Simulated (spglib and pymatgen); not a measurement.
Simulated powder pattern, Cu Kα1, λ = 1.54056 Å (kinematic, ideal powder, no thermal factors, no anomalous dispersion; the 14 strongest lines at most, above 1 %, up to 2θ = 90°):

```csv
2θ (°),I/Imax (%)
23.68,6.8
23.87,12
24.68,26
28.34,100
30.82,9.3
39.99,32
41.02,38
47.11,9.1
48.02,12
50.61,19
58.63,10
65.64,11
67.11,16
74.04,9.9
```

Q: Pick the candidate that matches the pattern.
(A) Ca2AsI, R-3m, hexagonal axes (No. 166), a = b = 4.3965 Å, c = 22.3525 Å, α = β = 90.00°, γ = 120.00°
(B) Ca(ZnAs)2, P-3m1 (No. 164), a = b = 4.1486 Å, c = 7.0073 Å, α = β = 90.00°, γ = 120.00°
(C) Te7As5I, Cm (No. 8), a = 14.9148 Å, b = 4.0323 Å, c = 14.5723 Å, α = γ = 90.00°, β = 109.98°
(D) CaAs2F12, P-4m2 (No. 115), a = b = 5.3380 Å, c = 7.5320 Å, α = β = γ = 90.00°

A: A, Ca2AsI, R-3m, hexagonal axes (No. 166), a = b = 4.3965 Å, c = 22.3525 Å, α = β = 90.00°, γ = 120.00°

Other candidates: Te7As5I, DFT-relaxed, Materials Project mp-541032; CaAs2F12, DFT-relaxed, Materials Project mp-1213993; Ca(ZnAs)2, DFT-relaxed, Materials Project mp-9571.

Coordinates from mp-28554 of the Materials Project (computed, not measured). By spglib and pymatgen, symprec 0.01 Å.
